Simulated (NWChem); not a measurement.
System: CH3BBrCl; SMILES ClB(Br)C

NWChem input:

```
start job
memory heap 200 mb stack 900 mb global 1100 mb
geometry units angstroms
  B      0.177492    -0.614805     0.491993
  Cl    -1.304860    -1.474784     0.568455
  Br     0.266904     0.945853    -0.566070
  C      1.461906    -1.086471     1.275475
  H      1.811262    -0.307858     1.957348
  H      2.291972    -1.266246     0.591725
  H      1.310211    -1.992124     1.857494
end
basis spherical
  * library def2-svp
end
dft
  xc xpbe96 cpbe96
  disp vdw 4
  iterations 150
end
driver
  maxiter 120
end
task dft optimize
task dft freq
```

NWChem printed, in part:

```
             Northwest Computational Chemistry Package (NWChem) 7.3.0
             --------------------------------------------------------

 CS  symmetry detected

                             Geometry "geometry" -> ""
                             -------------------------

 Output coordinates in angstroms (scale by  1.889725989 to convert to a.u.)

  No.       Tag          Charge          X              Y              Z
 ---- ---------------- ---------- -------------- -------------- --------------
    1 B                    5.0000     0.39314032    -0.57956127     0.00000000
    2 Cl                  17.0000    -0.76133783    -1.84840245     0.00000000
    3 Br                  35.0000    -0.22113007     1.20532447     0.00000000
    4 C                    6.0000     1.94508113    -0.85797086     0.00000000
    5 H                    1.0000     2.42357012    -0.40139680     0.86811464
    6 H                    1.0000     2.42357012    -0.40139680    -0.86811464
    7 H                    1.0000     2.19896715    -1.91508966     0.00000000

 Effective nuclear repulsion energy (a.u.)     280.2121502694

      Symmetry information
      --------------------

 Group name             Cs
 Group number              2
 Group order               2
 No. of unique centers     6

                                Z-matrix (autoz)
                                --------

 Units are Angstrom for bonds and degrees for angles

[...]

      ----------------------
      Optimization converged
      ----------------------

  Step       Energy      Delta E   Gmax     Grms     Xrms     Xmax
  ---- ---------------- -------- -------- -------- -------- --------
@    4   -3098.03377021 -4.7D-07  0.00013  0.00004  0.00042  0.00106
                                     ok       ok       ok       ok

                                Z-matrix (autoz)
                                --------

 Units are Angstrom for bonds and degrees for angles

[...]

 Rotational Constants
 --------------------
 A=   0.186045 cm-1  (  0.267672 K)
 B=   0.064231 cm-1  (  0.092412 K)
 C=   0.048177 cm-1  (  0.069314 K)

 Temperature                      =   298.15K
 frequency scaling parameter      =   1.0000

 Zero-Point correction to Energy  =   25.752 kcal/mol  (  0.041039 au)
 Thermal correction to Energy     =   28.703 kcal/mol  (  0.045740 au)
 Thermal correction to Enthalpy   =   29.295 kcal/mol  (  0.046684 au)

 Total Entropy                    =   74.322 cal/mol-K
   - Translational                =   40.722 cal/mol-K (mol. weight = 140.9181)
   - Rotational                   =   27.417 cal/mol-K (symmetry #  =        1)
   - Vibrational                  =    6.183 cal/mol-K

 Cv (constant volume heat capacity) =   14.901 cal/mol-K
   - Translational                  =    2.979 cal/mol-K
   - Rotational                     =    2.979 cal/mol-K
   - Vibrational                    =    8.942 cal/mol-K

[normal modes left out]

 ----------------------------------------------------------------------------
 Normal Eigenvalue ||           Projected Infra Red Intensities
  Mode   [cm**-1]  || [atomic units] [(debye/angs)**2] [(KM/mol)] [arbitrary]
 ------ ---------- || -------------- ----------------- ---------- -----------
    1      -51.290 ||    0.001290           0.030         1.257       0.461
    2        0.000 ||    0.000081           0.002         0.079       0.029
    3        0.000 ||    0.000045           0.001         0.044       0.016
    4        0.000 ||    0.000009           0.000         0.009       0.003
    5        0.000 ||    0.000071           0.002         0.069       0.025
    6        0.000 ||    0.000138           0.003         0.134       0.049
    7        0.000 ||    0.000675           0.016         0.658       0.241
    8      221.650 ||    0.000536           0.012         0.522       0.191
    9      252.649 ||    0.000046           0.001         0.045       0.017
   10      371.957 ||    0.000015           0.000         0.014       0.005
   11      474.240 ||    0.012913           0.298        12.588       4.612
   12      727.464 ||    0.079723           1.839        77.717      28.477
   13      798.956 ||    0.011480           0.265        11.191       4.101
   14      972.045 ||    0.262615           6.059       256.011      93.806
   15     1067.395 ||    0.102555           2.366        99.976      36.633
   16     1271.346 ||    0.098144           2.264        95.676      35.057
   17     1372.565 ||    0.001474           0.034         1.437       0.526
   18     1375.353 ||    0.008547           0.197         8.332       3.053
   19     2973.784 ||    0.000745           0.017         0.726       0.266
   20     3049.075 ||    0.000092           0.002         0.089       0.033
   21     3094.083 ||    0.006714           0.155         6.545       2.398
 ----------------------------------------------------------------------------

 ===============================================================================
      Negative Nuclear Hessian Mode    1  Eigenvalue =    -51.29 cm**(-1)
 -------------------------------------------------------------------------------
   Raw step length:  0.520 angstroms ;  The Raw step for this mode is:
    1 B                    5.0000     0.00000566     0.00000242    -0.01554785
    2 Cl                  17.0000     0.00000026     0.00000735     0.01064827
    3 Br                  35.0000    -0.00000185    -0.00000267    -0.00280813
    4 C                    6.0000     0.00000501    -0.00000381    -0.00639205
    5 H                    1.0000    -0.08841274    -0.24859117     0.17892172
    6 H                    1.0000     0.08843359     0.24857312     0.17892169
    7 H                    1.0000    -0.00000478    -0.00000609    -0.25868564

  Geometry after  100.0% step for mode  1; Step length =  0.520 angstroms
   Maximum component (any atom: x,y, or z) displacement:  0.489
    1 B                    5.0000     0.41490370    -0.57974959    -0.01554785
    2 Cl                  17.0000    -0.77973389    -1.87466743     0.01064827
    3 Br                  35.0000    -0.23110380     1.23840418    -0.00280813
    4 C                    6.0000     1.95153934    -0.86530261    -0.00639205
    5 H                    1.0000     2.33615725    -0.63527094     1.06313808
    6 H                    1.0000     2.51300358    -0.13810664    -0.70529467
    7 H                    1.0000     2.19711989    -1.94382119    -0.25868564

  Geometry after -100.0% step for mode  1; Step length =  0.520 angstroms
   Maximum component (any atom: x,y, or z) displacement:  0.489
    1 B                    5.0000     0.41489238    -0.57975444     0.01554785
    2 Cl                  17.0000    -0.77973440    -1.87468212    -0.01064827
    3 Br                  35.0000    -0.23110010     1.23840953     0.00280813
    4 C                    6.0000     1.95152932    -0.86529500     0.00639205
    5 H                    1.0000     2.51298273    -0.13808859     0.70529464
    6 H                    1.0000     2.33613640    -0.63525288    -1.06313805
    7 H                    1.0000     2.19712945    -1.94380902     0.25868564

  Geometry after   50.0% step for mode  1; Step length =  0.260 angstroms
   Maximum component (any atom: x,y, or z) displacement:  0.244
    1 B                    5.0000     0.41490087    -0.57975080    -0.00777392
    2 Cl                  17.0000    -0.77973402    -1.87467110     0.00532414
    3 Br                  35.0000    -0.23110287     1.23840552    -0.00140406
    4 C                    6.0000     1.95153684    -0.86530071    -0.00319603
    5 H                    1.0000     2.38036362    -0.51097535     0.97367722
    6 H                    1.0000     2.46878678    -0.26239320    -0.79475551
    7 H                    1.0000     2.19712228    -1.94381815    -0.12934282

  Geometry after  -50.0% step for mode  1; Step length =  0.260 angstroms
   Maximum component (any atom: x,y, or z) displacement:  0.244
    1 B                    5.0000     0.41489521    -0.57975322     0.00777392
    2 Cl                  17.0000    -0.77973427    -1.87467845    -0.00532414
    3 Br                  35.0000    -0.23110103     1.23840819     0.00140406
    4 C                    6.0000     1.95153182    -0.86529690     0.00319603
    5 H                    1.0000     2.46877636    -0.26238417     0.79475550
    6 H                    1.0000     2.38035319    -0.51096632    -0.97367721
    7 H                    1.0000     2.19712706    -1.94381206     0.12934282

  Geometry after   40.9% step for mode  1; Step length =  0.213 angstroms
   Maximum component (any atom: x,y, or z) displacement:  0.200
    1 B                    5.0000     0.41490036    -0.57975102    -0.00636105
    2 Cl                  17.0000    -0.77973404    -1.87467177     0.00435650
    3 Br                  35.0000    -0.23110271     1.23840576    -0.00114888
    4 C                    6.0000     1.95153638    -0.86530036    -0.00261517
    5 H                    1.0000     2.38839789    -0.48838529     0.95741818
    6 H                    1.0000     2.46075062    -0.28498162    -0.81101455
    7 H                    1.0000     2.19712272    -1.94381759    -0.10583545

  Geometry after  -40.9% step for mode  1; Step length =  0.213 angstroms
   Maximum component (any atom: x,y, or z) displacement:  0.200
    1 B                    5.0000     0.41489573    -0.57975300     0.00636105
    2 Cl                  17.0000    -0.77973425    -1.87467778    -0.00435650
    3 Br                  35.0000    -0.23110119     1.23840795     0.00114888
    4 C                    6.0000     1.95153228    -0.86529725     0.00261517
    5 H                    1.0000     2.46074208    -0.28497424     0.81101454
    6 H                    1.0000     2.38838936    -0.48837790    -0.95741817
    7 H                    1.0000     2.19712663    -1.94381261     0.10583545

  Geometry after   20.5% step for mode  1; Step length =  0.106 angstroms
   Maximum component (any atom: x,y, or z) displacement:  0.100
    1 B                    5.0000     0.41489920    -0.57975152    -0.00318053
    2 Cl                  17.0000    -0.77973409    -1.87467327     0.00217825
    3 Br                  35.0000    -0.23110233     1.23840631    -0.00057444
    4 C                    6.0000     1.95153536    -0.86529958    -0.00130758
    5 H                    1.0000     2.40648394    -0.43753252     0.92081727
    6 H                    1.0000     2.44266030    -0.33583069    -0.84761545
    7 H                    1.0000     2.19712369    -1.94381635    -0.05291772

  Geometry after  -20.5% step for mode  1; Step length =  0.106 angstroms
   Maximum component (any atom: x,y, or z) displacement:  0.100
    1 B                    5.0000     0.41489688    -0.57975251     0.00318053
    2 Cl                  17.0000    -0.77973420    -1.87467628    -0.00217825
    3 Br                  35.0000    -0.23110157     1.23840740     0.00057444
    4 C                    6.0000     1.95153330    -0.86529803     0.00130758
    5 H                    1.0000     2.44265604    -0.33582700     0.84761545
    6 H                    1.0000     2.40647967    -0.43752883    -0.92081727
    7 H                    1.0000     2.19712565    -1.94381386     0.05291772
```

Level: PBE-D3(BJ)/def2-SVP. This build's default masses of Se (78.918 u) and Br (79.917 u) are each other's, which moves their modes by up to 0.6 %. The optimisation ended at a saddle point (imaginary frequency).
